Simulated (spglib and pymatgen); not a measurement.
Space group C2 (No. 5); a = 13.3264 Å, b = 7.6861 Å, c = 8.3004 Å, α = γ = 90.00°, β = 90.16°

```csv
atom,site,symmetry,x,y,z
Ti,2b,2,0.5000,0.4980,0.5000
Nb,4c,1,0.0850,0.2489,0.1528
Nb,4c,1,0.0845,0.7461,0.1522
Nb,4c,1,0.3325,0.4967,0.1517
Tl,4c,1,0.1564,0.4685,0.7031
O,4c,1,0.2248,0.6725,0.1618
O,4c,1,0.2241,0.3278,0.1611
O,4c,1,0.0519,0.4991,0.1620
O,4c,1,0.0597,0.1815,0.3642
O,4c,1,0.0601,0.8200,0.3628
O,4c,1,0.1199,0.0014,0.6371
O,4c,1,0.4288,0.2859,0.1019
O,4c,1,0.0711,0.2144,0.8969
O,4c,1,0.1422,0.0002,0.1027
```

Primitive lattice vectors (Å):
```
 6.6632  -3.8431   0.0000
 6.6632   3.8431   0.0000
-0.0226   0.0000   8.3004
```

Task: Compute the reciprocal basis b1, b2, b3 (a_i·b_j = 2π δ_ij).

Result: rows in 1/Å:
```
 0.4715  -0.8175   0.0013
 0.4715   0.8175   0.0013
 0.0000   0.0000   0.7570
```

Zone volume 0.5835 Å⁻³.

Task: Reduce the Γ-centred 7×7×6 Monkhorst–Pack mesh by symmetry and time reversal: how many points are left?

Result: 88 of 294.

The structure is the DFT-relaxed one (GGA, GGA+U or r2SCAN) of Materials Project entry mp-1216944. Analysis: spglib and pymatgen, 0.01 Å.
